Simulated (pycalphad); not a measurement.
Computed with pycalphad from the COST 507 light-alloy database (1999), at 1 atm. These are 1990s assessments: newer ones move some temperatures and phases. Phase fractions are per mole of atoms. Diffusion is slow at the low end, where real alloys seldom reach equilibrium.

### Question
Give the equilibrium state of Ta-17Ti (at.%) at 2900 K.

### Answer
```
T = 2900.00 K, P = 101325 Pa, N = 1 mol of atoms
G = -236862 J/mol, H = 93903 J/mol, S = 114.06 J/(mol K)  (SER reference)
chemical potentials (J/mol): Ta -232680, Ti -257276
phase             fraction      x(Ta)      x(Ti)
BCC_A2              0.6366     0.8725     0.1275
LIQUID              0.3634     0.7556     0.2444
```

### Question
Give the equilibrium state of Ta-17Ti (at.%) at 600 K.

### Answer
```
T = 600.00 K, P = 101325 Pa, N = 1 mol of atoms
G = -27253 J/mol, H = 9427 J/mol, S = 61.13 J/(mol K)  (SER reference)
chemical potentials (J/mol): Ta -28408, Ti -21614
phase             fraction      x(Ta)      x(Ti)
BCC_A2              0.9287     0.8929     0.1071
HCP_A3              0.0713     0.0116     0.9884
```

BCC_A2 is bcc; HCP_A3 is hcp.
